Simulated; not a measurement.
## A defect in a wire: zigzag graphene nanoribbon (N = 3, H/H2 edges), Fe placed on top of one C

What does the defect do to the conductance?

Main program and level: unnamed code; DFT PBE, plane waves, PAW; relaxation of a wire's period, in the first sound run; inputs show where later runs differ.

## (1) The starting structure

The cell holds 9 atoms: 3 H and 6 C. Cell: a = 13.700 Å, b = 8.760 Å, c = 2.460 Å, α = 90.0°, β = 90.0°, γ = 90.0°. Vacuum lies along a and b. The structure's axis is c.

## (2) The relaxed wire

Band widths follow the bond lengths, so the wire is relaxed first. The atoms and the third cell vector are free; the box across stays fixed as vacuum. Moments are seeded so that a magnetic state can form if it lies lower. A Fermi-Dirac smearing is set since the result may be a metal. The pressure printed is a third of the stress's trace over the whole box, vacuum included; only the stress along the axis is relaxed.

input.yaml reads:

```yaml
crystal:
  lattice:
    - [13.7, 0.0, 0.0]
    - [0.0, 8.76, 0.0]
    - [0.0, 0.0, 2.4595121467]
  atoms:
    - { symbol: H, position: [0.255474453, 0.5, 0.0] }
    - { symbol: C, position: [0.333576642, 0.5, 0.0], spin: 0.5 }
    - { symbol: C, position: [0.540875912, 0.5, 0.0] }
    - { symbol: C, position: [0.644525547, 0.5, 0.0] }
    - { symbol: C, position: [0.38540146, 0.5, 0.5] }
    - { symbol: C, position: [0.489051095, 0.5, 0.5] }
    - { symbol: C, position: [0.696350365, 0.5, 0.5], spin: -0.5 }
    - { symbol: H, position: [0.744525547, 0.600456621, 0.5] }
    - { symbol: H, position: [0.744525547, 0.399543379, 0.5] }
magnetization:
  spin_polarized: true
kpoints:
  mp_grid: { grid: [1, 1, 33] }
scf:
  occupations: { method: fermi_dirac, width: 0.05 }
hamiltonian:
  xc: pbe
relax:
  cell: { fix: [a, b, alpha, beta, gamma] }
  max_steps: 60
```

Started as:

```bash
> dft run input.yaml --threads 16 --pin off --max-ram 61440MiB --backend cuda --events-out ev --progress --plain --runs-dir out
```

Numbers of over 12 decimals in the logs are rounded to 6 here.

The program printed:

```text
Engine: dft, aarch64-unknown-linux-gnu
Pseudopotentials: kind: paw
Pseudopotential: H, paw, valence charge 1, recommended cutoff 420 eV (normal), H.paw
Pseudopotential: C, paw, valence charge 4, recommended cutoff 420 eV (normal), C.paw
Functional definition: PBE
  parameter kappa = 0.804
  parameter beta = 0.066725
  exchange = pbe_x(kappa = kappa, mu = beta*pi^2/3)
  correlation = pbe_c(beta = beta)
[...]
Crystal: 9 atoms, lattice volume = 295.171 Å³
Basis set: ecut = 420 eV, 5729 PW (Γ), exchange–correlation on 192×120×36 points (8 copies of the dense FFT grid, shifted against one another)
Bands: 23, of which v1, the nominal top of the filled ones, is band 14 counted from 1 (13 counted from 0)
Symmetry: 4 space group operations
Space group: Pmm2 (ITA 25), of the structure as read, at distance tolerance 6.7e-5 Å
Magnetic group: BNS 25.57 (UNI 155), of the structure as read, at distance tolerance 6.7e-5 Å
k-points: 17 of 33
Non-local potential: H, projectors of the file, l = 0: 2, l = 1: 1
Non-local potential: C, projectors of the file, l = 0: 2, l = 1: 2, l = 2: 1
PAW form: soft (Blöchl's): semilocal exchange-correlation on the pseudo side does not see the compensation charge
PAW one-centre angular grid: H, 110 points (default); XC on 64 Gauss nodes
PAW one-centre angular grid: C, 110 points (default); XC on 64 Gauss nodes
Initial density: superposition of atomic densities (neutral atoms: chi_scale 0, normalization atom)
Starting moments: Σ|m| = 1 μB on 2 of 9 sites
Starting magnetic order: compensated ferrimagnet; no operation exchanges its spin sublattices
Initial wavefunctions: pseudopotential atomic-orbital guess
[...]
Functional: x = pbe(κ = 0.804, μ = 0.219515), c = pbe(β = 0.066725)
SCF iter   1: F=—  HF=-1557.584258 eV  |F-HF|=—  |Δ(HF+E_count)|=         —  Δρ=3.39e-2 (↑3.39e-2 ↓3.38e-2)  dr2=1.53e1  dr2_m=1.26e-1  M=0.022 μB ∫|m|=0.204 μB  β_m=0.30  ethr=3.10e-3  ⟨swp⟩=7.6  Hψ=4776  notcnv=0  defer=6
preconditioner: auto → LDOS  [metal: Δε(μ)=0.065 eV  Ē_g=15.692 eV  σ=0.050 eV  W_gap=0.31  n_scr=30 (ndim 8)  ℏωp=10.6 eV  f_vac=0.642  D(μ)=1.71/eV (n_scr^D=10)]
spin=Collinear: LDOS preconditioning applied to the charge; magnetization (m = ρ↑ − ρ↓) channel mixes plain (no charge-response kernel on spin).
SCF iter   2: F=—  HF=-1554.159379 eV  |F-HF|=—  |Δ(HF+E_count)|=    3.42e0  Δρ=2.19e-2 (↑2.19e-2 ↓2.18e-2)  dr2=6.22e0  dr2_m=5.79e-2  M=0.087 μB ∫|m|=0.223 μB  β_m=0.30  ethr=3.10e-3  ⟨swp⟩=3.1  Hψ=1783  notcnv=0  defer=136
[...]
SCF iter   9: F=—  HF=-1552.210777 eV  |F-HF|=—  |Δ(HF+E_count)|=   2.08e-2  Δρ=2.99e-3 (↑2.99e-3 ↓2.85e-3)  dr2=1.22e-2  dr2_m=2.22e-2  M=0.988 μB ∫|m|=1.165 μB  β_m=0.30  ethr=9.55e-5  ⟨swp⟩=2.5  Hψ=1230  notcnv=0  defer=68
Mixer restart at iter 9: flushing history
spin-set hold released at iteration 9 (site moments contracting): the magnetisation degrees of freedom join the quasi-Newton model from the next iteration; the mixer history was flushed
SCF iter  10: F=—  HF=-1552.223353 eV  |F-HF|=—  |Δ(HF+E_count)|=   1.26e-2  Δρ=2.38e-3 (↑2.38e-3 ↓2.28e-3)  dr2=7.74e-3  dr2_m=1.42e-2  M=0.994 μB ∫|m|=1.198 μB  β_m=0.58  ethr=4.54e-5  ⟨swp⟩=2.3  Hψ=1100  notcnv=0  defer=68
[...]
SCF iter  18: F=-1552.246015 eV  HF=-1552.246015 eV  |F-HF|=1.50e-10  |Δ(HF+E_count)|=   2.82e-9  Δρ=5.43e-7 (↑5.22e-7 ↓5.43e-7)  dr2=7.72e-10  dr2_m=6.47e-10  M=0.999 μB ∫|m|=1.346 μB  ethr=3.74e-11  ⟨swp⟩=3.8  Hψ=1883  notcnv=0
SCF 1 converged in 18 iterations: F = -1552.246015 eV  dr2 = 7.72e-10
  greatest PAW one-centre occupation: 0.684 electrons in one spin orbital (limit 2), on the C atom at site 3 (counted from 0), in its partial waves of l = 0
relax step   1: F+E_penalty+E_count = -1552.24601550 eV  Δ(F+E_penalty+E_count) = +0.000e0 eV  max|allowed force component| = 4.325e0 eV/Å  Δτ_max = 0.0000 Å  P = +1.900 GPa  Ω = 295.171 Å³  fix = [a, b, alpha, beta, gamma]  reactions: a +2.040, b +0.213 GPa  (18 SCF iters, dr2 threshold 1.00e-7 eV, accepted)
[...]
Crystal: 9 atoms, lattice volume = 297.850 Å³
Basis set: ecut = 420 eV, 5801 PW (Γ), exchange–correlation on 192×120×36 points (8 copies of the dense FFT grid, shifted against one another)
[...]
SCF 2 converged in 9 iterations: F = -1552.461480 eV  dr2 = 1.33e-8
[...]
SCF 3 converged in 8 iterations: F = -1552.496186 eV  dr2 = 7.00e-8
[...]
SCF 4 converged in 7 iterations: F = -1552.497192 eV  dr2 = 3.65e-9
[...]
SCF 5 converged in 5 iterations: F = -1552.497206 eV  dr2 = 1.74e-9
[...]
SCF 6 converged in 7 iterations: F = -1552.500747 eV  dr2 = 2.42e-11
[...]
basis re-selected at this cell: Δ(F+E_penalty+E_count) = -3.541e-3 eV, ΔP = +0.016 GPa vs the last step (what re-selecting the basis moved, of the pressure what is left beyond the Pulay correction that the steps carried, after the strain that the cell walked since its last selection, with what the two solves' SCF thresholds leave and, on support functions, any second-order correction that the steps lacked; it is no m [...]
SCF converged after 7 iterations
Magnetization: 0.9995 μB (13.9997 up, 13.0003 down)
Absolute magnetization: 1.3543 μB (∫|ρ↑−ρ↓|, with the PAW one-centre terms)
Spin contamination: 0.0182 ħ² per cell (⟨S²⟩ above its minimum at these occupations)
Per-site moments (μB) at R_I (Å): [(-0.00321595, 0.450512), (0.080079, 0.450512), (-0.040799, 0.572624), (0.151384, 0.572624), (-0.041978, 0.586600), (0.117254, 0.589644), (-0.010561, 0.460192), (0.026210, 0.460192), (0.026210, 0.460192)]
Free energy (F): -1552.500747 eV
Harris-Foulkes:  -1552.500747 eV  (|F-HF|=1.92e-10)
Internal energy: -1552.500534 eV  (E = F + TS)
E sigma→0 (E₀):  -1552.500641 eV
Entropy (-TS):   -0.000213 eV (-0.024 meV/atom)
Fermi energy:    -1.446295 eV
--- Per-component energies (eV) ---
  E_band       = -278.475035
  E_kinetic    = 585.840775
  E_local      = -5057.203242  (includes V_loc(G=0)·N_el)
  E_nonlocal   = 168.243878
  E_hartree    = 2229.024489
  E_xc         = -314.493715
  E_vxc        = -390.591848  (∫ρ·V_xc dr)
  E_paw        = -597.641486  (= ΣΔE_a)
  E_vpaw       = -42.809765  (= ΣTr[D̂ρ^β])
  E_aug_tail   = -0.003975  (compensation charges beyond the density's cutoff)
  E_ewald      = 1433.732741
  E_smearing   = -0.000213  (= −TS)
  E_closure    = -0.000000  (closes the sum)
  Σ components = -1552.500747   (vs F -1552.500747, Δ=0.00e0)
--- Forces (eV/Å), atoms counted from 1 ---
  atom   1  H      0.00038223     0.00000000     0.00000000
  atom   2  C     -0.00165288     0.00000000     0.00000000
  atom   3  C      0.00146229     0.00000000     0.00000000
  atom   4  C     -0.00055992     0.00000000     0.00000000
  atom   5  C      0.00132110     0.00000000     0.00000000
  atom   6  C     -0.00276883     0.00000000     0.00000000
  atom   7  C      0.00352248     0.00000000     0.00000000
  atom   8  H     -0.00085358    -0.00226900     0.00000000
  atom   9  H     -0.00085358     0.00226900     0.00000000
  max |Σ_I F_I| component: 6.80e-7 eV/Å
--- Stress (GPa, compression-positive) ---
        0.000879       0.000000       0.000000
        0.000000       0.004322       0.000000
        0.000000       0.000000       0.029676
  P = ⅓ Tr σ = 0.0116 GPa (0.116 kbar)
--- Band table (eV; the first three rows and the last of 34) ---
  k-point 0 ↑: bands = [... 10 lower, -5.9600, -5.4193, -4.8486, -1.9569, 0.7555, 1.5769, 1.7960, 2.0119, ... 5 higher]
  k-point 1 ↑: bands = [... 10 lower, -5.9431, -5.4322, -4.9195, -1.9509, 0.7743, 1.5968, 1.8166, 2.0228, ... 5 higher]
  k-point 2 ↑: bands = [... 10 lower, -5.8923, -5.4751, -5.1230, -1.9332, 0.8304, 1.6563, 1.8785, 2.0538, ... 5 higher]
  k-point 16 ↓: bands = [... 10 lower, -7.0875, -4.0521, -3.7402, -1.1228, 0.8706, 1.2117, 4.8831, 5.5979, ... 5 higher]
--- Relaxed structure (5 steps of the walk, 5 accepted, 1 SCFs on fresh bases) ---
  F+E_penalty+E_count = -1552.50074721 eV   max|allowed force component| = 3.523e-3 eV/Å   (the final SCF, on the basis selected at the relaxed cell)
  cell:  # Å, volume = 299.5241 Å³
    - [13.7, 0.0, 0.0]
    - [0.0, 8.76, 0.0]
    - [0.0, 0.0, 2.495784]
  atoms:
    - { symbol: H, position: [0.253030, 0.500000, 0.0] }
    - { symbol: C, position: [0.332749, 0.500000, 0.0] }
    - { symbol: C, position: [0.539581, 0.500000, 0.0] }
    - { symbol: C, position: [0.640908, 0.500000, 0.0] }
    - { symbol: C, position: [0.382525, 0.500000, 0.500000] }
    - { symbol: C, position: [0.486864, 0.500000, 0.500000] }
    - { symbol: C, position: [0.698801, 0.500000, 0.500000] }
    - { symbol: H, position: [0.749924, 0.599128, 0.500000] }
    - { symbol: H, position: [0.749924, 0.400872, 0.500000] }
```

Elapsed: 3.8 s, on 1 × NVIDIA GB200 with 16 threads of Arm Neoverse V2, shared host; peak memory 1.3 GiB.

Step by step:

```csv
step,energy less that of the first step (eV),largest force component (eV/Å),pressure (GPa),volume (Å³)
1,0.0000,4.3248,1.90,295.17
2,-0.2155,1.7790,0.61,297.85
3,-0.2502,0.2804,0.07,299.30
4,-0.2512,0.0133,-0.01,299.53
5,-0.2512,0.0020,0.00,299.52
6,-0.2547,0.0035,0.01,299.52
```

The log counts 1 steps on a newly chosen plane-wave basis, not all of them marked here; energy and pressure can jump at such steps.

Forces are held to the 4 operations that the run works with; a distortion that breaks them can't arise in this run.

```csv
cell as run,before,after,change
c (Å),2.460,2.496,+1.5 %
```

The atoms that moved most (Å, along periodic axes as changes of fractional coordinates times the final cell, across vacuum about the mean position):

```csv
atom,dx,dy,dz,length
H9,0.074,0.012,0.000,0.075
H8,0.074,-0.012,0.000,0.075
C4,-0.050,0.000,0.000,0.050
C5,-0.039,0.000,0.000,0.039
C7,0.034,0.000,0.000,0.034
H1,-0.033,0.000,0.000,0.033
C6,-0.030,0.000,0.000,0.030
C3,-0.018,0.000,0.000,0.018
```

Final coordinates:

```cif
data_structure
_symmetry_space_group_name_H-M 'P 1'
_symmetry_Int_Tables_number 1
_cell_length_a 13.7000
_cell_length_b 8.7600
_cell_length_c 2.4958
_cell_angle_alpha 90.000
_cell_angle_beta 90.000
_cell_angle_gamma 90.000
_cell_volume 299.52
loop_
_atom_site_label
_atom_site_type_symbol
_atom_site_fract_x
_atom_site_fract_y
_atom_site_fract_z
_atom_site_occupancy
H1 H 0.25303 0.50000 0.00000 1
C2 C 0.33275 0.50000 0.00000 1
C3 C 0.53958 0.50000 0.00000 1
C4 C 0.64091 0.50000 0.00000 1
C5 C 0.38252 0.50000 0.50000 1
C6 C 0.48686 0.50000 0.50000 1
C7 C 0.69880 0.50000 0.50000 1
H8 H 0.74992 0.59913 0.50000 1
H9 H 0.74992 0.40087 0.50000 1
```

Numbers from this step:

- energy at zero smearing: -1552.5006 eV
- total moment: 0.9995 μB
- absolute moment: 1.354 μB
- cell length along the wire: 2.496 Å

Site moment by atom:

```csv
atom,site moment (μB)
H1,-0.003
C2,0.080
C3,-0.041
C4,0.151
C5,-0.042
C6,0.117
C7,-0.011
H8,0.026
H9,0.026
```

The cell's length comes to 2.496 Å with an absolute moment of 1.35 μB a cell.

## (3) Bands of the perfect wire

This step: DFT PBE, plane waves, PAW; channels and complex bands of a perfect wire.

At the relaxed period the Bloch states of the perfect wire are found at each energy: those that move forward count the open channels, and those that decay describe how a disturbance dies away inside the wire itself. An energy step of 0.035 eV is under the 0.039 eV that the program asks for its thermal average at 300 K.

input.yaml reads:

```yaml
crystal:
  lattice:
    - [13.7, 0.0, 0.0]
    - [0.0, 8.76, 0.0]
    - [0.0, 0.0, 2.4957843199]
  atoms:
    - { symbol: H, position: [0.253030297, 0.5, 0.0] }
    - { symbol: C, position: [0.332749253, 0.5, 0.0], spin: 0.22 }
    - { symbol: C, position: [0.539580936, 0.5, 0.0], spin: -0.11 }
    - { symbol: C, position: [0.640907926, 0.5, 0.0], spin: 0.41 }
    - { symbol: C, position: [0.382524955, 0.5, 0.5], spin: -0.11 }
    - { symbol: C, position: [0.486863559, 0.5, 0.5], spin: 0.32 }
    - { symbol: C, position: [0.698800665, 0.5, 0.5] }
    - { symbol: H, position: [0.749924488, 0.599127808, 0.5], spin: 0.07 }
    - { symbol: H, position: [0.749924488, 0.400872192, 0.5], spin: 0.07 }
magnetization:
  spin_polarized: true
kpoints:
  mp_grid: { grid: [1, 1, 33] }
scf:
  occupations: { method: fermi_dirac, width: 0.05 }
hamiltonian:
  xc: pbe
output:
  transmission:
    e_range: [-1.5, 1.5]
    de: 0.035
    kmesh: [1, 1]
    reduced_basis: true
    leads: [[0, 0]]
```

The program printed:

```text
[...]
device memory: the entry about to start is reckoned to put 3.8 GiB on a device that reports 182.5 GiB free
GPU FFT provider: cuFFT
GPU libraries: cuBLAS 13.8.1, cuFFT 12.4.0, cuSOLVER 12.3.2
GPU matrix products: emulated (plane waves: as basis.precision tells), large ones in fixed point in workspaces of 1.00 GiB
Crystal: 9 atoms, lattice volume = 299.524 Å³
Basis set: ecut = 420 eV, 5845 PW (Γ)
Bands: 24, of which v1, the nominal top of the filled ones, is band 14 counted from 1 (13 counted from 0)
Symmetry: 4 space group operations
[...]
k-points: 17 of 33
[...]
Starting moments: Σ|m| = 1.31 μB on 7 of 9 sites
[...]
GPU buffer pool allocated for 103680 grid points (all kernels)
GPU transforms: local potential and band sums: pruned to the plane-wave sphere, on 90×60×18
[...]
SCF iter   1: F=—  HF=-1557.419273 eV  |F-HF|=—  |Δ(HF+E_count)|=         —  Δρ=3.33e-2 (↑3.02e-2 ↓3.33e-2)  dr2=1.38e1  dr2_m=3.47e-2  M=0.437 μB ∫|m|=0.625 μB  β_m=0.30  ethr=3.10e-3  ⟨swp⟩=7.3  Hψ=4800  notcnv=0  defer=15
[...]
SCF iter   2: F=—  HF=-1554.594036 eV  |F-HF|=—  |Δ(HF+E_count)|=    2.83e0  Δρ=2.21e-2 (↑2.08e-2 ↓2.21e-2)  dr2=6.29e0  dr2_m=2.67e-2  M=0.624 μB ∫|m|=0.788 μB  β_m=0.30  ethr=3.10e-3  ⟨swp⟩=2.5  Hψ=1672  notcnv=0  defer=204
spin-set hold released at iteration 2 (site moments show no strong build): the magnetisation degrees of freedom join the quasi-Newton model from the next iteration; the mixer history was kept
SCF iter   3: F=—  HF=-1552.317475 eV  |F-HF|=—  |Δ(HF+E_count)|=    2.28e0  Δρ=1.03e-2 (↑1.03e-2 ↓6.26e-3)  dr2=4.44e-1  dr2_m=5.18e-2  M=0.941 μB ∫|m|=1.093 μB  β_m=0.30  ethr=3.10e-3  ⟨swp⟩=5.2  Hψ=2951  notcnv=0  defer=68
[...]
SCF iter  13: F=-1552.500702 eV  HF=-1552.500702 eV  |F-HF|=2.31e-9  |Δ(HF+E_count)|=   2.30e-8  Δρ=4.75e-7 (↑4.75e-7 ↓4.19e-7)  dr2=4.46e-10  dr2_m=4.69e-10  M=0.999 μB ∫|m|=1.354 μB  ethr=4.46e-11  ⟨swp⟩=4.0  Hψ=2593  notcnv=0
SCF 1 converged in 13 iterations: F = -1552.500702 eV  dr2 = 4.46e-10
[...]
transmission: 4 of 8 steps passed
transmission: 8 of 8 steps passed
[...]
Second SCF, for the conductance: iteration 1, dr2 3.452e-7 eV
Second SCF, for the conductance: iteration 2, dr2 9.438e-9 eV
Second SCF, for the conductance: iteration 3, dr2 2.199e-9 eV
Second SCF, for the conductance: iteration 4, dr2 6.936e-9 eV
Second SCF, for the conductance: iteration 5, dr2 1.952e-10 eV
transmission: 4 of 8 steps passed
transmission: 8 of 8 steps passed
SCF converged after 13 iterations
Magnetization: 0.9995 μB (13.9997 up, 13.0003 down)
Absolute magnetization: 1.3543 μB (∫|ρ↑−ρ↓|, with the PAW one-centre terms)
[...]
Per-site moments (μB) at R_I (Å): [(-0.00321569, 0.450512), (0.080078, 0.450512), (-0.040797, 0.572624), (0.151384, 0.572624), (-0.041975, 0.586600), (0.117250, 0.589643535855), (-0.010562, 0.460192), (0.026210, 0.460192), (0.026210, 0.460192)]
Free energy (F): -1552.500702 eV
[...]
Internal energy: -1552.500489 eV  (E = F + TS)
E sigma→0 (E₀):  -1552.500596 eV
Entropy (-TS):   -0.000213 eV (-0.024 meV/atom)
Fermi energy:    -1.446301 eV
[...]
--- Band table (eV; the first three rows and the last of 34) ---
  k-point 0 ↑: bands = [... 10 lower, -5.9600, -5.4193, -4.8486, -1.9570, 0.7562, 1.5768, 1.7979, 2.0119, ... 6 higher]
  k-point 1 ↑: bands = [... 10 lower, -5.9431, -5.4322, -4.9195, -1.9509, 0.7750, 1.5967, 1.8185, 2.0228, ... 6 higher]
  k-point 2 ↑: bands = [... 10 lower, -5.8923, -5.4751, -5.1230, -1.9332, 0.8311, 1.6562, 1.8804, 2.0538, ... 6 higher]
  k-point 16 ↓: bands = [... 10 lower, -7.0876, -4.0521, -3.7402, -1.1228, 0.8706, 1.2116, 4.8834, 5.5979, ... 6 higher]
--- Transmission ---
  basis      : 1057 plane waves across, 4 finite elements along
  points     : 1, standing for a mesh of 1 x 1
  on the GPU : 1 up, 1 down of these points
  filling    : by a second SCF (5 iterations) under fermi_dirac of width 0.025852 eV on a mesh of 1 x 1 x 33, whose Fermi level is -1.450995 eV
  energies   : 86 from -1.500000 to 1.475000 eV about the Fermi level, 0.035000 eV apart; the leads are filled to 0.000000 eV, and channels, transmission and decay are at 0.005000 eV
  crystal 0  : H3C6, at the sites [0, 0], period 2.4958 Å: whole cells are its period
    offset         : up to 0.0000 Å between an atom of the period and one for which it stands
    filled         : 1.0 meV over the level at which it is neutral
    channels       : 0.000000e0 up, 0.000000e0 down
    conductance    : 2.3440e8 S/m² at 300 K; may be off by some 0.0 % by where its bands' edges are placed, 0.1 % from the distance to neutral
    slowest decay  : 0.2457 /Å at (0.0000, 0.0000)
```

Elapsed: 3.1 min, on 1 × NVIDIA GB200 with 16 threads; peak memory 9.1 GiB; 24 min of CPU time.

This step gave:

- channels at the energy nearest the Fermi level, spin up: 0
- channels at the energy nearest the Fermi level, spin down: 0
- conductance of the lead as this run defines it: 3.63e-6 G₀
- slowest decay in the lead at the energy nearest the Fermi level: 0.2457 Å⁻¹

The open channels of the lead by energy, zero at the Fermi level:

```csv
energy (eV),spin up,spin down
-1.50,0,0
-1.43,0,0
-1.32,0,0
-1.25,0,0
-1.19,0,0
-1.11,0,0
-1.01,0,0
-0.94,0,0
-0.87,0,0
-0.77,0,0
-0.69,1,0
-0.62,1,0
-0.52,1,0
-0.45,2,0
-0.38,2,0
-0.31,0,0
-0.20,0,0
-0.14,0,0
-0.07,0,0
0.01,0,0
0.04,0,0
0.11,0,0
0.18,0,0
0.28,0,0
0.35,0,1
0.42,0,2
0.49,0,2
0.60,0,2
0.67,0,2
0.74,0,0
0.84,0,0
0.92,0,0
0.98,0,0
1.09,0,0
1.16,0,0
1.23,0,0
1.30,0,0
1.41,0,0
1.48,0,0
```

Spin up; the slowest values at each energy, most degenerate partners merged, listed up to 1.5 1/Å. The Im kz of the slowest decaying states by energy, zero at the Fermi level:

```csv
energy (eV),decay 1 (Å⁻¹),decay 2 (Å⁻¹),decay 3 (Å⁻¹),decay 4 (Å⁻¹)
-1.500,0.252,0.262,0.342,0.422
-1.395,0.244,0.264,0.348,0.426
-1.290,0.235,0.264,0.354,0.429
-1.185,0.223,0.261,0.360,0.432
-1.115,0.213,0.258,0.364,0.434
-1.010,0.193,0.251,0.369,0.436
-0.905,0.162,0.240,0.374,0.439
-0.800,0.097,0.225,0.379,0.441
-0.695,0.207,0.381,0.383,0.443
-0.590,0.210,0.266,0.387,0.445
-0.485,0.223,0.391,0.447,0.470
-0.415,0.230,0.393,0.449,0.471
-0.310,0.127,0.237,0.397,0.450
-0.205,0.242,0.245,0.400,0.452
-0.100,0.244,0.308,0.403,0.453
0.005,0.246,0.351,0.406,0.454
0.110,0.246,0.384,0.408,0.455
0.215,0.244,0.410,0.456,0.473
0.285,0.243,0.412,0.425,0.457
0.390,0.240,0.413,0.445,0.458
0.495,0.236,0.415,0.458,0.461
0.600,0.230,0.416,0.458,0.473
0.705,0.224,0.418,0.459,0.473
0.810,0.216,0.419,0.459,0.473
0.915,0.208,0.419,0.459,0.472
0.985,0.201,0.420,0.459,0.472
1.090,0.190,0.420,0.458,0.471
1.195,0.177,0.420,0.458,0.471
1.300,0.161,0.419,0.457,0.470
1.405,0.143,0.418,0.456,0.468
```

Spin down; the slowest values at each energy, most degenerate partners merged, listed up to 1.5 1/Å. The Im kz of the slowest decaying states by energy, zero at the Fermi level:

```csv
energy (eV),decay 1 (Å⁻¹),decay 2 (Å⁻¹),decay 3 (Å⁻¹),decay 4 (Å⁻¹)
-1.395,0.226,0.344,0.380,0.425
-1.185,0.248,0.357,0.368,0.432
-1.010,0.261,0.357,0.367,0.437
-0.800,0.271,0.342,0.377,0.442
-0.590,0.274,0.326,0.386,0.447
-0.415,0.272,0.309,0.393,0.45
-0.205,0.264,0.285,0.400,0.453
0.005,0.247,0.252,0.406,0.456
0.215,0.189,0.214,0.353,0.411
0.390,0.133,0.195,0.415,0.46
0.600,0.223,0.418,0.461,0.477
0.810,0.214,0.228,0.421,0.462
0.985,0.225,0.302,0.422,0.462
1.195,0.214,0.364,0.423,0.461
1.405,0.198,0.405,0.422,0.460
```

At the computed energy nearest the Fermi level there are 0 spin-up and 0 spin-down channels, and the thermal average gives 3.6e-6 G₀.

(Part 1 of 3 ends here.)

[Logs are printed without paths, hosts, clocks, repeated set-up lines and the standing remarks that a program may print on its own settings, such as how far it seeks lower states.]

[Hosts, paths, dates, database ids (printed as entryN), source tags and the programs' standing remarks are cut or masked in the printed files.]
